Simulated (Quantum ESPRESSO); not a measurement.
Field gradients of AlP from PBE PAW (JTH datasets; density from pw.x of a modified build of Quantum ESPRESSO, gradients reconstructed from it by a script), 20 Ha, k-mesh 7×7×4 through Γ:

```xyz
4
Lattice="3.8635 0.0000 0.0000 -1.9317 3.3459 0.0000 0.0000 0.0000 6.3414" Properties=species:S:1:pos:R:3 pbc="T T T"
Al     0.0000     2.2306     0.0004
Al     1.9317     1.1153     3.1712
P      0.0000     2.2306     2.3776
P      1.9317     1.1153     5.5483
```
Geometry: a computed entry of the Materials Project; it was not checked against measured cells. It is AlP in P6₃mc; whether this form has been observed was not checked. Stability against distortions was not tested.

Vzz is the sum of three terms, each taken along its main axis: the smooth valence density, the ions (nucleus and frozen core) with the augmentation charges of all other spheres, and the all-electron minus smooth density in the atom's own sphere. The split hangs on the datasets.  Cores are frozen. P had no test against all-electron runs.

| site | smooth valence density | ions and other spheres | own sphere | Vzz (a.u.) |
|---|---|---|---|---|
| P (atoms 3, 4) | 0.001 | 0.001 | ___ | ___ |

Task: Complete the blanks.

Result: 
- P (atoms 3, 4), own sphere: 0.033
- P (atoms 3, 4), Vzz (a.u.): 0.036
